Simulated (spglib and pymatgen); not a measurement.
Y4CdRu: a form to analyse

Space group F-43m (No. 216); a = b = c = 13.6235 Å, α = β = γ = 90.00°

| atom | site | symmetry | x | y | z |
|---|---|---|---|---|---|
| Y | 24f | 2.mm | 0.0000 | 0.0000 | 0.3110 |
| Y | 16e | .3m | 0.9031 | 0.9031 | 0.9031 |
| Y | 24g | 2.mm | 0.0603 | 0.2500 | 0.2500 |
| Cd | 16e | .3m | 0.6706 | 0.6706 | 0.6706 |
| Ru | 16e | .3m | 0.1107 | 0.1107 | 0.1107 |

### Question
Which reflections appear in the electron diffraction pattern down [010]?

### Answer
one of each Friedel pair, out to 0.44 1/Å (kinematic intensities, thin crystal, no double diffraction; above 0.5 % of the strongest):

```
hkl     g (1/Å)  d (Å)  I (%)
------  -------  -----  -----
402       0.328  3.046    0.9
4 0 -2    0.328  3.046    0.9
204       0.328  3.046    0.9
2 0 -4    0.328  3.046    0.9
404       0.415  2.408    100
4 0 -4    0.415  2.408    100
600       0.440  2.271    1.2
006       0.440  2.271    1.2
```

Coordinates from mp-568156 of the Materials Project (computed, not measured). (spglib and pymatgen; tolerance 0.01 Å.)
